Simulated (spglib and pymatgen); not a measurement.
Space group P-62m (No. 189); a = b = 7.1660 Å, c = 4.1099 Å, α = β = 90.00°, γ = 120.00°

| atom | site | symmetry | x | y | z |
|---|---|---|---|---|---|
| Ce | 3g | m2m | 0.4247 | 0.4247 | 0.5000 |
| Al | 3f | m2m | 0.0000 | 0.2264 | 0.0000 |
| Cu | 2c | -6.. | 0.3333 | 0.6667 | 0.0000 |
| Cu | 1b | -62m | 0.0000 | 0.0000 | 0.5000 |

**Question.** Expand the sites to the full conventional cell.

**Answer.** 9 atoms, in fractional coordinates:

```csv
atom,x,y,z
Ce,0.0000,0.5753,0.5000
Ce,0.4247,0.4247,0.5000
Ce,0.5753,0.0000,0.5000
Al,0.0000,0.2264,0.0000
Al,0.2264,0.0000,0.0000
Al,0.7736,0.7736,0.0000
Cu,0.3333,0.6667,0.0000
Cu,0.6667,0.3333,0.0000
Cu,0.0000,0.0000,0.5000
```

Structure: Materials Project mp-1079868, relaxed with DFT. Analysis: spglib and pymatgen, 0.01 Å.
